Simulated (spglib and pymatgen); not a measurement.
Space group Cmmm (No. 65); a = 4.3872 Å, b = 9.7401 Å, c = 3.4287 Å, α = 90.00°, β = 90.00°, γ = 90.00°

| atom | site | symmetry | x | y | z |
|---|---|---|---|---|---|
| Li | 4j | m2m | 0.5000 | 0.1563 | 0.5000 |
| Bi | 2a | mmm | 0.0000 | 0.0000 | 0.0000 |
| O | 4j | m2m | 0.5000 | 0.3522 | 0.5000 |
| O | 2b | mmm | 0.0000 | 0.5000 | 0.0000 |

Q: What layers does a cut along (011) meet, and what is the surface unit cell?

A: Surface mesh 4.387 Å × 10.326 Å, angle 90.0°, area 45.30 Å². The stacking repeats (up to a lateral shift) every 1.617 Å. Layers (atoms within 0.1 Å grouped), per mesh:

```
layer  height (Å)  atoms  gap to next (Å)
-----  ----------  -----  ---------------
1            0.01   Li O             0.49
2            0.51   Bi O             0.49
3            1.00   O Li             0.63
```

Structure: Materials Project mp-753162, relaxed with DFT. By spglib and pymatgen, symprec 0.01 Å.
